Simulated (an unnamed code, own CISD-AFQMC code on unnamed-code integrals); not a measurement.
CH2O, SMILES `[CH]O` (H–C–O–H torsion 0°) (charge 0, multiplicity 1).

Z-matrix (Å, degrees):
```
O
H 1 0.9745
C 1 1.2986 2 115.86
H 3 1.1225 1 107.30 2 0.03
```
Charge 0, spin multiplicity 1.

Frozen-core energies in cc-pVTZ from the unnamed code at a geometry from PBE0-D3(BJ)/def2-TZVP; the HF reference has <S^2> = 0.00 (restricted, and unstable towards unrestricted orbitals) and the T1 diagnostic is 0.018.

```json
[
 {"level": "HF", "energy (Ha)": "-113.82744"},
 {"level": "MP2", "energy (Ha)": "-114.21034"},
 {"level": "CCSD", "energy (Ha)": "-114.22818"}
]
```

**Question.** Estimate the energies of CCSD(T), CCSDT, phaseless AFQMC, CISD trial (own CISD-AFQMC code on the unnamed code integrals; ±0.40 mHa) and CCSDT(Q), and give each level's difference from CCSDT(Q).

**Answer.** 
```
level                                                                             energy (Ha)  difference from CCSDT(Q) (mHa)
--------------------------------------------------------------------------------  -----------  ------------------------------
MP2                                                                                -114.21034                           34.85
CCSD                                                                               -114.22818                           17.01
CCSD(T)                                                                            -114.24387                            1.31
CCSDT                                                                              -114.24436                            0.82
phaseless AFQMC, CISD trial (own CISD-AFQMC code on the unnamed code integrals; ±0.40 mHa)   -114.24463                            0.56
CCSDT(Q)                                                                           -114.24519                            0.00
```
